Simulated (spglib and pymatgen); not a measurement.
Space group P-1 (No. 2); a = 7.4974 Å, b = 7.6240 Å, c = 10.3457 Å, α = 85.55°, β = 87.86°, γ = 85.27°

| atom | site | symmetry | x | y | z |
|---|---|---|---|---|---|
| Cs | 2i | 1 | 0.1995 | 0.8583 | 0.3647 |
| Cs | 2i | 1 | 0.2217 | 0.2778 | 0.9688 |
| P | 2i | 1 | 0.7508 | 0.2097 | 0.2210 |
| Se | 2i | 1 | 0.0210 | 0.6738 | 0.7091 |
| Se | 2i | 1 | 0.4956 | 0.4055 | 0.2419 |
| Se | 2i | 1 | 0.3022 | 0.0393 | 0.6759 |
| Se | 2i | 1 | 0.4055 | 0.3953 | 0.4587 |
| Se | 2i | 1 | 0.7308 | 0.2268 | 0.0095 |

Question: Expand the sites to the full conventional cell.

Answer: 16 atoms, in fractional coordinates:

| atom | x | y | z |
|---|---|---|---|
| Cs | 0.1995 | 0.8583 | 0.3647 |
| Cs | 0.8005 | 0.1417 | 0.6353 |
| Cs | 0.2217 | 0.2778 | 0.9688 |
| Cs | 0.7783 | 0.7222 | 0.0312 |
| P | 0.2492 | 0.7903 | 0.7790 |
| P | 0.7508 | 0.2097 | 0.2210 |
| Se | 0.0210 | 0.6738 | 0.7091 |
| Se | 0.9790 | 0.3262 | 0.2909 |
| Se | 0.4956 | 0.4055 | 0.2419 |
| Se | 0.5044 | 0.5945 | 0.7581 |
| Se | 0.3022 | 0.0393 | 0.6759 |
| Se | 0.6978 | 0.9607 | 0.3241 |
| Se | 0.4055 | 0.3953 | 0.4587 |
| Se | 0.5945 | 0.6047 | 0.5413 |
| Se | 0.2692 | 0.7732 | 0.9905 |
| Se | 0.7308 | 0.2268 | 0.0095 |

Structure: Materials Project mp-569060, relaxed with DFT. Worked out with spglib and pymatgen to 0.01 Å.
